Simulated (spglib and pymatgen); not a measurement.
La2(Zn2Ge)3 structure problem

An unreduced description of a crystal follows.

```cif
data_Ge3La2Zn6
_chemical_formula_sum 'Ge3 La2 Zn6'
_space_group_name_H-M_alt 'P 1'
_space_group_IT_number 1
_cell_length_a 8.71477
_cell_length_b 8.71477
_cell_length_c 8.71477
_cell_angle_alpha 52.225
_cell_angle_beta 52.224
_cell_angle_gamma 99.340
loop_
_space_group_symop_operation_xyz
  'x, y, z'
loop_
_atom_site_label
_atom_site_type_symbol
_atom_site_fract_x
_atom_site_fract_y
_atom_site_fract_z
_atom_site_occupancy
Ge1 Ge 0.92533 0.97275 0.08827 1
Ge2 Ge 0.30323 0.72856 0.95455 1
Ge3 Ge 0.68114 0.35065 0.95455 1
La1 La 0.13657 0.51732 0.83246 1
La2 La 0.46990 0.18398 0.83246 1
Zn1 Zn 0.01503 0.35065 0.62066 1
Zn2 Zn 0.59144 0.63886 0.75605 1
Zn3 Zn 0.30323 0.06245 0.62066 1
Zn4 Zn 0.61553 0.66295 0.20787 1
Zn5 Zn 0.80323 0.03836 0.64475 1
Zn6 Zn 0.99094 0.85065 0.64475 1
```

Task: Determine the space group and list the independent atoms.

Result: Hexagonal, point group -6m2, Pearson symbol hP11; the primitive cell holds 11 atoms. Sites, in one of the equivalent choices of origin:

Space group P-62m (No. 189); a = b = 7.6713 Å, c = 4.1350 Å, α = β = 90.00°, γ = 120.00°

```
atom  site  symmetry       x       y       z
----  ----  --------  ------  ------  ------
La      2c      -6..  0.3333  0.6667  0.0000
Zn      3g       m2m  0.2882  0.2882  0.5000
Zn      3f       m2m  0.0000  0.1877  0.0000
Ge      3g       m2m  0.6221  0.6221  0.5000
```

Structure: Materials Project mp-20624, relaxed with DFT. By spglib and pymatgen, symprec 0.01 Å.
